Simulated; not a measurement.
# Zr2C(OH)2 MXene monolayer in a perpendicular field, part 2 of 3

Wanted: the out-of-plane response of the Zr2C(OH)2 MXene monolayer. A positive field points along +c.

Plane-wave DFT, PBE-D3(BJ), built-in PAW (set soft_1); PAW set soft_1 (the session's first sound run).

So far. Step 2 (Relaxation): The lattice constant a goes from 3.289 to 3.292 Å.

## Step 3: Atoms held, field 0

A sawtooth potential applies the field, turning back in the middle of the vacuum. With the dipole correction the typed value is the field outside the slab. The induced dipole is small, so the SCF threshold is tight.

The cell differs from the one that the last finished run ended in (c 44.813 → 25.152 Å).

Input file input.yaml:

```yaml
crystal:
  lattice:
    - [3.2915179069, 0.0, 0.0]
    - [-1.6457589534, 2.8505381244, 0.0]
    - [0.0, 0.0, 25.1522506998]
  atoms:
    - { symbol: H, position: [0.3333333333, 0.6666666667, 0.3578208609] }
    - { symbol: O, position: [0.3333333333, 0.6666666667, 0.3965114925] }
    - { symbol: Zr, position: [0.6666666667, 0.3333333333, 0.4506539504] }
    - { symbol: C, position: [0.0, 0.0, 0.5] }
    - { symbol: Zr, position: [0.3333333333, 0.6666666667, 0.5493460496] }
    - { symbol: O, position: [0.6666666667, 0.3333333333, 0.6034885075] }
    - { symbol: H, position: [0.6666666667, 0.3333333333, 0.6421791391] }
kpoints:
  mp_grid: { grid: [18, 18, 1] }
  band_path:
    path: [[0, 0, 0], [0.5, 0, 0], [0.33333333, 0.33333333, 0], [0, 0, 0]]
    npoints: 16
hamiltonian:
  xc: pbe
  dispersion: d3bj
  pseudopotentials: { kind: paw, paw: { folder: soft_1 } }
scf:
  occupations: { method: fermi_dirac, width: 0.05 }
  convergence: { dr2_threshold: 1.0e-10 }
efield:
  axis: 3
  dipole_correction: true
  ramp_position: 0.97
  ramp_width: 0.06
  amplitude: 0
output:
  dos: { projected: true, e_range: [-6, 5] }
  bader: true
  write_potential: true
  write_density: true
  volumetric_format: npy
  elf: true
```

Started as:

```sh
$ dft run input.yaml --threads 4 --pin off --max-ram 6144MiB --backend cpu --events-out ev --progress --plain --runs-dir out
```

Numbers of over 12 decimals in the logs are rounded to 6 here.

Output:

```text
[...]
Crystal: 7 atoms, lattice volume = 235.993 Å³
Basis set: ecut = 420 eV, 4681 PW (Γ)
Bands: 28, of which v1, the nominal top of the filled ones, is band 21 counted from 1 (20 counted from 0)
Symmetry: 6 space group operations
k-points: 37 of 324 (time reversal used)
[...]
SCF iter   1: F=—  HF=-9799.424104 eV  |F-HF|=—  |Δ(HF+E_count)|=         —  Δρ=8.47e-2  dr2=2.93e1  ethr=3.10e-3  p=-0.000 e·Å  D=-1.07e-15 V/Å  ΔV_dip=0.00 eV  dr2_dipole=6.35e-11  V_vac-E_F(+/−)=7.61/7.61 eV  ⟨swp⟩=8.6  Hψ=5643  notcnv=0
efield: sawtooth ramp at fractional position 0.9700 (set: `efield.ramp_position`, or a place that a band, a saddle search or an elastic batch's reference lends), width 0.0600; the density the first Hamiltonian is built on has a dipole p = -0.000 e·Å; the dipole correction subtracts the counter field D = -1.07e-15 V/Å, which shifts the + side's vacuum level by +0.00 eV against the − side's; the planar-averaged density in the ramp window peaks in size at 2.9e-6 e/Å³
[...]
SCF iter   2: F=—  HF=-9840.513927 eV  |F-HF|=—  |Δ(HF+E_count)|=    4.11e1  Δρ=1.92e-1  dr2=1.86e3  ethr=3.10e-3  p=-0.000 e·Å  D=-8.43e-5 V/Å  ΔV_dip=0.00 eV  dr2_dipole=1.70e-4  V_vac-E_F(+/−)=-3.93/-3.93 eV  ⟨swp⟩=17.2  Hψ=12684  notcnv=1  defer=49  recentre
[...]
SCF iter  34: F=-9791.557739 eV  HF=-9791.557739 eV  |F-HF|=3.09e-11  |Δ(HF+E_count)|=  1.46e-10  Δρ=5.19e-8  dr2=3.28e-11  ethr=1.00e-12  p=-0.000 e·Å  D=-8.58e-7 V/Å  ΔV_dip=0.00 eV  dr2_dipole=5.80e-12  V_vac-E_F(+/−)=2.06/2.06 eV  ⟨swp⟩=13.2  Hψ=4671  notcnv=0
SCF 1 converged in 34 iterations: F = -9791.557739 eV  dr2 = 3.28e-11
[...]
NSCF: frozen V_eff on 49 k-points
efield: sawtooth ramp at fractional position 0.9700 (kept from the solve that this one continues, or follows in the run), width 0.0600; the density the first Hamiltonian is built on has a dipole p = -0.000 e·Å; the dipole correction subtracts the counter field D = -8.58e-7 V/Å, which shifts the + side's vacuum level by +0.00 eV against the − side's; the planar-averaged density in the ramp window peaks in size at 4.9e-6 e/Å³
WARN: The output density's exchange-correlation potential varies sharply where the density is thin. Do not read a vacuum level from v_tot or v_xc, or from such a field of the output density. On a cell that repeats whose density bears no net charge and no dipole along the vacuum's axis use v_es (v_loc + v_h of the components); under efield.dipole_correction with no amplitude use v_es + v_field, which holds any externa [...]
SCF converged after 34 iterations
Free energy (F): -9791.557739 eV
[...]
Internal energy: -9791.543760 eV  (E = F + TS)
E sigma→0 (E₀):  -9791.550749 eV
Entropy (-TS):   -0.013979 eV (-1.997 meV/atom)
Fermi energy:    2.544836 eV
Dipole field:    D = -0.000004 V/Å  (p = -0.000005 e·Å, saw-weighted, corrected)
Work function:   Φ+ = 2.0644 eV   Φ− = 2.0643 eV
Levels:          The Fermi level and band energies are counted from a zero that moves with the ramp; work functions are not
[...]
--- Band table (eV; the first three rows and the last of 37) ---
  k-point 0: bands = [... 17 lower, -2.0362, -0.1752, -0.1752, 2.3370, 2.4724, 2.7711, 2.8238, 2.8238, ... 3 higher]
  k-point 1: bands = [... 17 lower, -1.9468, -0.3071, -0.2005, 2.3894, 2.5087, 2.6795, 2.8566, 2.8954, ... 3 higher]
  k-point 2: bands = [... 17 lower, -1.7578, -0.6304, -0.2610, 2.3388, 2.5455, 2.6225, 3.0667, 3.1015, ... 3 higher]
  k-point 36: bands = [... 17 lower, -1.4062, -1.4062, -0.7608, 3.3355, 3.7349, 3.7349, 5.4714, 5.4714, ... 3 higher]
--- Bader charges: 7 sites ---
  site symbol  charge [e]  shift [e]
     0      H      0.4933     0.0041
     1      O     -1.3111     0.0041
     2     Zr      1.8888     0.0004
     3      C     -2.1420     0.0008
     4     Zr      1.8888     0.0004
     5      O     -1.3111     0.0041
     6      H      0.4933     0.0041
  estimated error of the sums over rays = 7.7e-4 e
```

The job ended after 37 s (4 threads of Arm Neoverse V2, shared host; peak memory 0.65 GiB; 2.4 min of CPU time).

Numbers from this step:

* energy at zero smearing: -9791.5507 eV
* work function, upper face: 2.064 eV
* dipole along the normal: -5.01e-6 e·Å

Running mean over a fixed 2.7 Å (it still follows the layers) of the planar mean; the ramp of the sawtooth is left out. Electron's electrostatic potential energy less the Fermi level against z:

```tsv
z (Å)	electron's electrostatic potential energy less the Fermi level (eV)
3.5	2.06
4.0	2.05
4.5	2.04
5.0	2.03
5.5	2.00
6.0	1.94
6.5	1.84
7.0	1.67
7.5	1.32
8.0	0.782
8.5	-0.0822
9.0	-1.51
9.5	-3.35
10.0	-6.36
10.5	-9.06
11.0	-10.5
11.5	-11.1
12.0	-11.5
12.5	-11.9
13.0	-11.7
13.5	-11.2
14.0	-10.8
14.5	-9.65
15.0	-7.29
15.5	-4.18
16.0	-1.99
16.5	-0.491
17.0	0.606
17.5	1.15
18.0	1.60
18.5	1.80
19.0	1.91
19.5	1.98
20.0	2.02
20.5	2.04
21.0	2.05
21.5	2.06
22.0	2.06
```

The density of states has structure finer than the step of the table below, so its rows give means over 0.25 eV, whole bins alone (the curve runs from -6 to 1.99 eV). Peaks (eV: height): -5.590: 20.2, -4.100: 20.6, -3.330: 15.7, 0.310: 4.36.

The density of states by energy, zero at the Fermi level; means over each step:

energy (eV), density of states (states/eV a cell) and a bar:
```
    -5.75        7.6 #############################
    -5.50        7.8 ##############################
    -5.25        0.0 
    -5.00        0.0 
    -4.75        0.0 
    -4.50        0.2 #
    -4.25        1.9 #######
    -4.00        6.6 #########################
    -3.75        2.9 ###########
    -3.50        4.4 #################
    -3.25        4.2 ################
    -3.00        3.0 ############
    -2.75        0.9 ###
    -2.50        0.0 
    -2.25        0.1 
    -2.00        0.6 ##
    -1.75        0.7 ###
    -1.50        0.8 ###
    -1.25        0.9 ###
    -1.00        1.0 ####
    -0.75        1.3 #####
    -0.50        1.1 ####
    -0.25        0.9 ####
     0.00        1.6 ######
     0.25        2.6 ##########
     0.50        2.4 #########
     0.75        2.0 ########
     1.00        2.1 ########
     1.25        2.0 ########
     1.50        1.9 #######
     1.75        2.7 ##########
```

Projected DOS per atom over height of the atomic layer and energy from the Fermi level. Layers: H O Zr C Zr O H from below.

Ten even steps from '0' (0.00 states/eV) to '9' (2.96 states/eV), each cell a mean:
```
0020200
0010100
0010100
0010100
0020200
0010100
0010100
0010100
0010100
0010100
0000000
0000000
0000000
0014100
0038300
0025200
0138310
0000000
0000000
0000000
0910190
0810180
```
Columns: height of the atomic layer (Å) from 9 to 16.2 (not evenly spaced); rows upwards: energy from the Fermi level (eV) from -5.96 to 1.96.

The electronic bands at the labelled points (eV, zero at the Fermi level):

```tsv
point	band 18	band 19	band 20	band 21	band 22	band 23	band 24	band 25
Γ	-4.58	-2.72	-2.72	-0.21	-0.07	0.23	0.28	0.28
halfway	-3.97	-3.79	-2.91	-1.25	0.70	0.80	1.41	1.53
M	-4.15	-3.32	-2.80	-2.23	2.11	3.08	3.27	3.33
halfway	-4.07	-3.59	-3.32	-0.98	1.97	2.36	2.51	3.27
K	-3.95	-3.95	-3.31	0.79	1.19	1.19	2.93	2.93
halfway	-3.99	-3.66	-3.34	-0.56	0.02	1.14	1.29	2.13
Γ	-4.58	-2.72	-2.72	-0.21	-0.07	0.23	0.28	0.28
```

Electrostatic potential energy in the ca plane at fractional y = 0.333, with atoms of Zr and O and H within 0.2 Å of it. With pseudopotentials it is smooth inside the atoms' cores, unlike the true potential.

Ten even steps from '0' (-44 eV) to '9' (5 eV), each cell a mean:
```
99999999999999999985335899988898999999999999
99999999999999999861001689999852377899999999
99999999999999999840000489999720021699999999
99999999999999999850000589999831144799999999
99999999999999999973103799988875688999999999
99999999999999999987667899877899999999999999
99999999999999999999889998766789999999999999
99999999999999999999999998755789999999999999
99999999999999999998888998877899999999999999
```
Columns run along c (16.0 Å, from fractional 0.16 to 0.79 of the cell; values clipped at the 3rd and 97th percentile), rows up along a (3.3 Å). Atoms in or near the plane, at fractional coordinates: Zr at (0.45, 0.67), O at (0.60, 0.67), H at (0.64, 0.67).

Valence density in the ca plane at fractional y = 0.333, with atoms of Zr and O and H within 0.2 Å of it. It is the smooth field of the valence electrons, not physical close to the nuclei.

Ten steps, logarithmic in the rise over the least value, from '0' (0.0 e/Å³) to '9' (6.7 e/Å³), each cell a mean:
```
00000000000000000011224665433333345532100000
00000000000000000001136888633222368865310000
00000000000000000000147888632222479987410000
00000000000000000001147888632222479976410000
00000000000000000001235777533322356653200000
00000000000000000012233454433333333321000000
00000000000000000123332233444445422110000000
00000000000000000123332223444455421100000000
00000000000000000112333333444444322211000000
```
Columns run along c (16.0 Å, from fractional 0.11 to 0.74 of the cell), rows up along a (3.3 Å). Atoms in or near the plane, at fractional coordinates: Zr at (0.45, 0.67), O at (0.60, 0.67), H at (0.64, 0.67).

ELF in the ca plane at fractional y = 0.333, with atoms of Zr and O and H within 0.2 Å of it. It is the smooth field of the valence electrons, not physical close to the nuclei.

Ten even steps from '0' (0.00) to '9' (0.97), each cell a mean:
```
00000000001222210000001211565224311137764320
00000000001222210000000015777522321268778862
00000000001232210000000027625732321376479983
00000000001222210000000016756622321377679972
00000000001222210000001113676323321158876641
00000000001222210000012431232244321114542100
00000000001223210000124652113565323211110000
00000000001223210000124663114676324310000000
00000000001222210000113541112355322112321000
```
Columns run along c (16.0 Å, from fractional 0.06 to 0.70 of the cell), rows up along a (3.3 Å). Atoms in or near the plane, at fractional coordinates: Zr at (0.45, 0.67), O at (0.60, 0.67), H at (0.64, 0.67).

The work function of the upper face is 2.06 eV.

## Step 4: Atoms held, field 0.05 V/Å

input.yaml, as its differences from that of step 3:

```diff
@@ -30,6 +30,4 @@
   ramp_width: 0.06
-  amplitude: 0
+  amplitude: 0.05
 output:
-  dos: { projected: true, e_range: [-6, 5] }
-  bader: true
   write_potential: true
@@ -37,2 +35 @@
   volumetric_format: npy
-  elf: true
```

Output:

```text
[...]
Crystal: 7 atoms, lattice volume = 235.993 Å³
Basis set: ecut = 420 eV, 4681 PW (Γ)
Bands: 28, of which v1, the nominal top of the filled ones, is band 21 counted from 1 (20 counted from 0)
Symmetry: 6 space group operations
k-points: 37 of 324 (time reversal used)
[...]
k-point 0: bands = [... 17 lower, -2.0378, -0.1768, -0.1768, 2.3349, 2.4718, 2.7696, 2.8222, 2.8222, ... 3 higher]
  k-point 1: bands = [... 17 lower, -1.9483, -0.3086, -0.2020, 2.3873, 2.5081, 2.6780, 2.8551, 2.8938, ... 3 higher]
  k-point 2: bands = [... 17 lower, -1.7594, -0.6319, -0.2625, 2.3373, 2.5433, 2.6221, 3.0652, 3.0999, ... 3 higher]
  k-point 36: bands = [... 17 lower, -1.4083, -1.4072, -0.7623, 3.3340, 3.7325, 3.7343, 5.4697, 5.4700, ... 3 higher]
[key lines of the parts left out:]
SCF converged after 27 iterations
Free energy (F): -9791.558625 eV
Fermi energy:    2.543409 eV
Dipole field:    D = 0.027156 V/Å  (p = 0.035417 e·Å, saw-weighted, corrected)
```

The job ended after 17 s (4 threads; peak memory 0.61 GiB).

The dipole is 0.0354 e·Å.

## Step 5: Single point, field -0.05 V/Å

input.yaml, as its differences from that of step 4:

```diff
@@ -30,3 +30,3 @@
   ramp_width: 0.06
-  amplitude: 0.05
+  amplitude: -0.05
 output:
```

Output:

```text
[...]
Crystal: 7 atoms, lattice volume = 235.993 Å³
Basis set: ecut = 420 eV, 4681 PW (Γ)
Bands: 28, of which v1, the nominal top of the filled ones, is band 21 counted from 1 (20 counted from 0)
Symmetry: 6 space group operations
k-points: 37 of 324 (time reversal used)
[...]
k-point 0: bands = [... 17 lower, -2.0378, -0.1768, -0.1768, 2.3349, 2.4718, 2.7696, 2.8222, 2.8222, ... 3 higher]
  k-point 1: bands = [... 17 lower, -1.9483, -0.3086, -0.2020, 2.3873, 2.5081, 2.6780, 2.8551, 2.8939, ... 3 higher]
  k-point 2: bands = [... 17 lower, -1.7593, -0.6319, -0.2625, 2.3373, 2.5433, 2.6221, 3.0652, 3.0999, ... 3 higher]
  k-point 36: bands = [... 17 lower, -1.4083, -1.4072, -0.7623, 3.3340, 3.7325, 3.7343, 5.4697, 5.4700, ... 3 higher]
[key lines of the parts left out:]
SCF converged after 30 iterations
Free energy (F): -9791.558625 eV
Fermi energy:    2.543415 eV
Dipole field:    D = -0.027160 V/Å  (p = -0.035422 e·Å, saw-weighted, corrected)
```

Wall time 18 s (4 threads); peak memory 0.62 GiB; 69 s of CPU time.

The dipole is -0.0354 e·Å.

## Step 6: Atoms held, field 0.1 V/Å

input.yaml, as its differences from that of step 5:

```diff
@@ -28,5 +28,5 @@
   dipole_correction: true
-  ramp_position: 0.97
-  ramp_width: 0.06
-  amplitude: -0.05
+  ramp_position: 0.9209
+  ramp_width: 0.1582
+  amplitude: 0.1
 output:
```

Output:

```text
[...]
Crystal: 7 atoms, lattice volume = 235.993 Å³
Basis set: ecut = 420 eV, 4681 PW (Γ)
Bands: 28, of which v1, the nominal top of the filled ones, is band 21 counted from 1 (20 counted from 0)
Symmetry: 6 space group operations
k-points: 37 of 324 (time reversal used)
[...]
k-point 0: bands = [... 17 lower, -2.0422, -0.1813, -0.1813, 2.3289, 2.4700, 2.7651, 2.8178, 2.8178, ... 3 higher]
  k-point 1: bands = [... 17 lower, -1.9528, -0.3131, -0.2065, 2.3812, 2.5064, 2.6736, 2.8507, 2.8894, ... 3 higher]
  k-point 2: bands = [... 17 lower, -1.7639, -0.6364, -0.2670, 2.3328, 2.5368, 2.6208, 3.0607, 3.0955, ... 3 higher]
  k-point 36: bands = [... 17 lower, -1.4133, -1.4110, -0.7667, 3.3294, 3.7271, 3.7307, 5.4650, 5.4657, ... 3 higher]
[key lines of the parts left out:]
SCF converged after 30 iterations
Free energy (F): -9791.561277 eV
Fermi energy:    2.539258 eV
Dipole field:    D = 0.054264 V/Å  (p = 0.070771 e·Å, saw-weighted, corrected)
```

Elapsed: 18 s, on 4 threads; peak memory 0.62 GiB.

The dipole is 0.0708 e·Å.

## Step 7: Atoms held, field 0.2 V/Å

input.yaml, as its differences from that of step 6:

```diff
@@ -30,3 +30,3 @@
   ramp_width: 0.1582
-  amplitude: 0.1
+  amplitude: 0.2
 output:
```

Output:

```text
[...]
Crystal: 7 atoms, lattice volume = 235.993 Å³
Basis set: ecut = 420 eV, 4681 PW (Γ)
Bands: 28, of which v1, the nominal top of the filled ones, is band 21 counted from 1 (20 counted from 0)
Symmetry: 6 space group operations
k-points: 37 of 324 (time reversal used)
[...]
k-point 0: bands = [... 17 lower, -2.0611, -0.2002, -0.2002, 2.3047, 2.4615, 2.7464, 2.7991, 2.7991, ... 3 higher]
  k-point 1: bands = [... 17 lower, -1.9717, -0.3320, -0.2254, 2.3566, 2.4978, 2.6551, 2.8320, 2.8707, ... 3 higher]
  k-point 2: bands = [... 17 lower, -1.7828, -0.6551, -0.2858, 2.3140, 2.5112, 2.6135, 3.0419, 3.0768, ... 3 higher]
  k-point 36: bands = [... 17 lower, -1.4330, -1.4286, -0.7854, 3.3104, 3.7067, 3.7136, 5.4457, 5.4473, ... 3 higher]
[key lines of the parts left out:]
SCF converged after 35 iterations
Free energy (F): -9791.571901 eV
Fermi energy:    2.521711 eV
Dipole field:    D = 0.108722 V/Å  (p = 0.141793 e·Å, saw-weighted, corrected)
```

Elapsed: 20 s, on 4 threads; peak memory 0.62 GiB.

The dipole is 0.142 e·Å.

## Step 8: Atoms held, field 0.3 V/Å

input.yaml, as its differences from that of step 7:

```diff
@@ -28,6 +28,8 @@
   dipole_correction: true
-  ramp_position: 0.9209
-  ramp_width: 0.1582
-  amplitude: 0.2
+  ramp_position: 0.918
+  ramp_width: 0.1639
+  amplitude: 0.3
 output:
+  dos: { projected: true, e_range: [-6, 5] }
+  bader: true
   write_potential: true
@@ -35 +37,2 @@
   volumetric_format: npy
+  elf: true
```

Output:

```text
[...]
Crystal: 7 atoms, lattice volume = 235.993 Å³
Basis set: ecut = 420 eV, 4681 PW (Γ)
Bands: 28, of which v1, the nominal top of the filled ones, is band 21 counted from 1 (20 counted from 0)
Symmetry: 6 space group operations
k-points: 37 of 324 (time reversal used)
[...]
k-point 36: bands = [... 17 lower, -1.4671, -1.4607, -0.8185, 3.2766, 3.6720, 3.6818, 5.4119, 5.4144, ... 3 higher]
--- Bader charges: 7 sites ---
  site symbol  charge [e]  shift [e]
     0      H      0.4767     0.0041
     1      O     -1.3137     0.0042
     2     Zr      1.8926     0.0004
     3      C     -2.1418     0.0008
     4     Zr      1.8837     0.0004
     5      O     -1.3067     0.0041
     6      H      0.5092     0.0040
  estimated error of the sums over rays = 7.8e-4 e
[key lines of the parts left out:]
SCF converged after 36 iterations
Free energy (F): -9791.589648 eV
Fermi energy:    2.490324 eV
Dipole field:    D = 0.163618 V/Å  (p = 0.213388 e·Å, saw-weighted, corrected)
```

Elapsed: 38 s, on 4 threads; peak memory 0.63 GiB.

The dipole is 0.213 e·Å.

[end of part 2 of 3]

[Logs are printed without paths, hosts, clocks, repeated set-up lines and the standing remarks that a program may print on its own settings, such as how far it seeks lower states.]

[Hosts, paths, dates, database ids (printed as entryN), source tags and the programs' standing remarks are cut or masked in the printed files.]

[Maps of the electrostatic potential energy from the program leave out the sawtooth potential of an applied field or a dipole correction, so their vacuum need not be flat; planar profiles and work functions include it.]

[The density of states shown here was stored with 400 of the rows of the run's finer table, so its peaks can read low, often by over a quarter, or be missed, and its means over a window can be off by a tenth or more.]
